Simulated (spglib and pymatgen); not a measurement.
```cif
data_Cu2O16W4Y2
_chemical_formula_sum 'Y2 Cu2 W4 O16'
_space_group_name_H-M_alt 'P2/c'
_space_group_IT_number 13
_space_group_name_Hall '-P 2yc'
_cell_length_a 5.07384
_cell_length_b 6.07514
_cell_length_c 11.03531
_cell_angle_alpha 90.000
_cell_angle_beta 114.219
_cell_angle_gamma 90.000
loop_
_atom_site_label
_atom_site_type_symbol
_atom_site_symmetry_multiplicity
_atom_site_Wyckoff_symbol
_atom_site_fract_x
_atom_site_fract_y
_atom_site_fract_z
_atom_site_occupancy
Y1 Y 2 f 0.50000 0.66518 0.25000 1
Cu1 Cu 2 e 0.00000 0.27045 0.25000 1
W1 W 4 g 0.26295 0.16677 0.01331 1
O1 O 4 g 0.22994 0.35578 0.13772 1
O2 O 4 g 0.34036 0.08724 0.38974 1
O3 O 4 g 0.28616 0.64023 0.39104 1
O4 O 4 g 0.15862 0.11389 0.59593 1
```

Problem. How many optical modes are there at Γ, of which symmetry, and which show in IR and Raman spectra?

Solution. Point group 2/m, 24 atoms in the primitive cell, 72 modes. Γ = 17Ag + 19Bg + 17Au + 19Bu. Acoustic: Au + 2Bu. IR active: 16Au + 17Bu. Raman active: 17Ag + 19Bg. Silent: none. (Labels as in phonopy's character tables, standard setting.)

Problem. Can this crystal be polar, piezoelectric or chiral, and how many independent tensor components has it?

Solution. 
| Quantity | Result |
|---|---|
| Point group | 2/m |
| Centre of inversion | yes |
| Chiral (Sohncke) group | no |
| Spontaneous polarisation | forbidden |
| Dielectric tensor | 4 independent; non-zero ε11, ε22, ε33, ε13 |
| Piezoelectric tensor | all zero |
| Elastic tensor | 13 independent; non-zero C11, C12, C13, C15, C22, C23, C25, C33, C35, C44, C46, C55, C66 |

(Cartesian frame: b along y, a along x; Voigt indices.)

Structure: Materials Project mp-17192, relaxed with DFT. Worked out with spglib and pymatgen to 0.01 Å.
